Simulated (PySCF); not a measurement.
Gas-phase reaction: SiH2F + SiF4 → 2 SiHF + 3 F

Energies from PySCF, thermal terms from the rigid-rotor harmonic-oscillator model, ideal gas at 1 bar. † marks an energy on the PBE0/def2-TZVP geometry and frequencies; other levels use their own. MP2 and CCSD(T) freeze the core. 6-31G* has spherical d functions here. Open shells (unrestricted): SiH2F (multiplicity 2), F (multiplicity 2, electronic degeneracy 6); the rest are closed-shell singlets. Spin-orbit splitting is ignored; it lowers the true energy and changes the entropy of F. SiH2F, SiHF: computed as isolated molecules; such fragments, hydroxides, amides, oligomers or adducts are transient or little studied in the gas. MP2 isn't extrapolated to the basis-set limit; its ΔH°(298 K) is 1666.1 kJ in def2-SVP and 1795.5 kJ in def2-TZVPP. CCSD(T) isn't extrapolated to the basis-set limit; its ΔH°(298 K) is 1545.2 kJ in def2-SVP and 1674.5 kJ in def2-TZVPP. The harmonic model lacks anharmonicity and excited electronic states, which grow with temperature; levels with a mode under 35 cm⁻¹ are left out.

| level | ΔE electronic, kJ | ΔH°(298 K), kJ | ΔS°(298 K), J/K | ΔG°(600 K), kJ |
|---|---|---|---|---|
| BLYP/def2-TZVP† | 1677 | 1655 | 426 | 1398 |
| CCSD(T)/def2-TZVPP† | 1697 | 1675 | 426 | 1417 |
| HF/6-31G* | 1345 | 1321 | 428 | 1062 |
| HF/def2-TZVP† | 1398 | 1376 | 426 | 1119 |
| MP2/def2-SVP† | 1688 | 1666 | 426 | 1409 |
| PBE/def2-SVP | 1702 | 1680 | 423 | 1425 |
| PBE/def2-TZVP† | 1736 | 1714 | 426 | 1457 |
| r2SCAN/def2-TZVP† | 1771 | 1749 | 426 | 1492 |
| LDA/def2-TZVP† | 1982 | 1959 | 426 | 1702 |
| ωB97X-V/def2-TZVP† | 1720 | 1698 | 426 | 1441 |
ΔH° is lowest at HF/6-31G* and highest at LDA/def2-TZVP†. No reference value is set beside these.
